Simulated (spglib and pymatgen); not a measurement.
```cif
data_CdPr2Sb4
_chemical_formula_sum 'Pr2 Cd1 Sb4'
_space_group_name_H-M_alt 'P-4m2'
_space_group_IT_number 115
_space_group_name_Hall 'P -4 -2'
_cell_length_a 4.34915
_cell_length_b 4.34915
_cell_length_c 11.09948
_cell_angle_alpha 90.000
_cell_angle_beta 90.000
_cell_angle_gamma 90.000
loop_
_atom_site_label
_atom_site_type_symbol
_atom_site_symmetry_multiplicity
_atom_site_Wyckoff_symbol
_atom_site_fract_x
_atom_site_fract_y
_atom_site_fract_z
_atom_site_occupancy
Pr1 Pr 2 g 0.00000 0.50000 0.23415 1
Cd1 Cd 1 c 0.50000 0.50000 0.50000 1
Sb1 Sb 1 b 0.50000 0.50000 0.00000 1
Sb2 Sb 1 a 0.00000 0.00000 0.00000 1
Sb3 Sb 2 g 0.50000 0.00000 0.33311 1
```

### Question
What layers does a cut along (001) meet, and what is the surface unit cell?

### Answer
Surface mesh 4.349 Å × 4.349 Å, angle 90.0°, area 18.92 Å². The stacking repeats (up to a lateral shift) every 11.099 Å. Layers (atoms within 0.1 Å grouped), per mesh:

```json
[
 {"layer": "1", "height (Å)": "0.00", "atoms": "Pr", "gap to next (Å)": "1.10"},
 {"layer": "2", "height (Å)": "1.10", "atoms": "Sb", "gap to next (Å)": "1.85"},
 {"layer": "3", "height (Å)": "2.95", "atoms": "Cd", "gap to next (Å)": "1.85"},
 {"layer": "4", "height (Å)": "4.80", "atoms": "Sb", "gap to next (Å)": "1.10"},
 {"layer": "5", "height (Å)": "5.90", "atoms": "Pr", "gap to next (Å)": "2.60"},
 {"layer": "6", "height (Å)": "8.50", "atoms": "Sb2", "gap to next (Å)": "2.60"}
]
```

Coordinates from mp-1219919 of the Materials Project (computed, not measured). (spglib and pymatgen; tolerance 0.01 Å.)
